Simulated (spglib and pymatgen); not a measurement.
KSrVO4: one structure

```cif
data_K4O16Sr4V4
_chemical_formula_sum 'K4 Sr4 V4 O16'
_space_group_name_H-M_alt 'P212121'
_space_group_IT_number 19
_space_group_name_Hall 'P 2ac 2ab'
_cell_length_a 5.93148
_cell_length_b 7.55570
_cell_length_c 10.09798
_cell_angle_alpha 90.000
_cell_angle_beta 90.000
_cell_angle_gamma 90.000
loop_
_atom_site_label
_atom_site_type_symbol
_atom_site_symmetry_multiplicity
_atom_site_Wyckoff_symbol
_atom_site_fract_x
_atom_site_fract_y
_atom_site_fract_z
_atom_site_occupancy
K1 K 4 a 0.01554 0.90911 0.07723 1
Sr1 Sr 4 a 0.48083 0.25014 0.19918 1
V1 V 4 a 0.01468 0.47474 0.08373 1
O1 O 4 a 0.49378 0.42991 0.42584 1
O2 O 4 a 0.24480 0.55554 0.17261 1
O3 O 4 a 0.06465 0.25123 0.06214 1
O4 O 4 a 0.23765 0.01669 0.33116 1
```

### Question
With the formal charges K +1, Sr +2, V +5, O -2, give the electrostatic site potentials and the Ewald energy per formula unit.

### Answer
Ewald energy -255.41 eV per KSrVO4 (-24643 kJ/mol). Potentials: K (4a) -10.09 V, Sr (4a) -20.71 V, V (4a) -51.91 V, O (4a at 0.494, 0.430, 0.426) 24.66 V, O (4a at 0.245, 0.556, 0.173) 24.92 V, O (4a at 0.065, 0.251, 0.062) 25.67 V, O (4a at 0.238, 0.017, 0.331) 24.62 V (zero of potential: the cell average). This is the point-charge term alone, without repulsion, polarisation or covalency.

The structure is the DFT-relaxed one (GGA, GGA+U or r2SCAN) of Materials Project entry mp-556966. (spglib and pymatgen; tolerance 0.01 Å.)
